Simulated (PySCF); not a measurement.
Method: PBE-D3(BJ)/def2-TZVP // r2SCAN-D4/def2-TZVP (PySCF 2.14.0). All species are isolated molecules in the gas phase. 

Reference species (SMILES): `[SiH3]` (neutral, multiplicity 2).

The dipole moment comes out as 0.01 D.

Changed species: `[GaH][SiH3]` (radical fragment; the reference has radical fragment).

Q: What does the change do to the dipole moment?

A: the dipole moment rises by 0.23 D, to 0.24 D.
